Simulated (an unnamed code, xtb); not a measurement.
GFN2-xTB against B3LYP (VWN5)-D3(BJ) for C2Si2, multiplicity 1. Each level is taken at its own relaxed geometries (xtb for GFN2-xTB; the unnamed code for the rest; where no basis is named, def2-TZVP; correlated levels with the program's default frozen cores; DFT functionals carry a dispersion term only where D3 is named).

The structure compared is the lowest at B3LYP (VWN5)-D3(BJ) among those that both levels reach and that pass the checks made (modes over 15 cm⁻¹, clear bonding, no singlet with degenerate open orbitals and, where defined, T1 under 0.022 for singlets or 0.03 for open shells and <S²> within 0.1 of the pure value). Its geometry at GFN2-xTB:

```xyz
4

Si    -0.0917     1.2781    -1.1731
C     -0.6948     0.1261     0.1917
Si     0.0917    -1.2781     1.1731
C      0.6948    -0.1261    -0.1917
```
Charge 0, spin multiplicity 1.

At GFN2-xTB another end (a linear chain Si–Si–C–C; C∞v) lies 16.7 kcal/mol lower (xTB's electronic state there is unchecked); it is left out because the other level gives no like end that passes the checks.

```tsv
quantity	GFN2-xTB	B3LYP (VWN5)-D3(BJ)	MP2	GFN2-xTB − B3LYP (VWN5)-D3(BJ)
mean C–C bond (Å)	1.463	1.432	1.462	+0.032
mean C–Si bond (Å)	1.885	1.832	1.838	+0.053
highest mode (cm⁻¹)	1128	1127	1051	+1
harmonic zero-point energy (kcal/mol)	5.42	5.93	5.89	-0.51
```

From some starts the two end differently, for example:
- centred triangle, atoms in the order Si-C-Si-C: GFN2-xTB gives a linear chain Si–Si–C–C (C∞v minimum, after following an imaginary mode); B3LYP (VWN5)-D3(BJ) gives three-dimensional, 5 bonds (2 C with 2 neighbours, 2 Si with 3 neighbours) (C2v minimum, after following an imaginary mode, +81.9 kcal/mol above the structure compared).
- tetrahedron, atoms in the order Si-C-Si-C: GFN2-xTB gives planar, 5 bonds (2 C with 3 neighbours, 2 Si with 2 neighbours) [Si]1=C2[Si]=C12 (D2h minimum); B3LYP (VWN5)-D3(BJ) gives planar, 5 bonds (1 C with 2 neighbours, 1 C with 3 neighbours, 1 Si with 2 neighbours, 1 Si with 3 neighbours) [C]1=C2[Si]=[Si]12 (Cs minimum, after following an imaginary mode, +5.8 kcal/mol above the structure compared). B3LYP (VWN5)-D3(BJ) reaches the first structure from another start.
- rhombus, atoms in the order Si-C-Si-C: GFN2-xTB gives planar, 5 bonds (2 C with 3 neighbours, 2 Si with 2 neighbours) [Si]1=C2[Si]=C12 (D2h minimum); B3LYP (VWN5)-D3(BJ) gives network as at the start; three-dimensional, 5 bonds (2 C with 2 neighbours, 2 Si with 3 neighbours) (C2v minimum, after following an imaginary mode, +81.9 kcal/mol above the structure compared). B3LYP (VWN5)-D3(BJ) reaches the first structure from another start.

The ab initio and DFT runs are restricted. MP2 started from a stationary point reached with B3LYP (VWN5)-D3(BJ)/def2-TZVP. Only some starts were tried; other isomers or loose complexes may lie lower. Modes are matched by rank, not by symmetry. 

B3LYP (VWN5)-D3(BJ) is itself an approximate functional, so these are differences between two approximations. Differences are taken before rounding.
The multiplicity was held at 1; other spin states were not compared, and one may lie lower.
Bonds are judged by distance (1.2 times the sum of covalent radii, 1.32 for bridging hydrogen, 1.5 where pieces are held stiffly; atoms across a flat four-ring of two O, N, S or halogen bridges, and doubly bridged s-block atoms, are not joined).
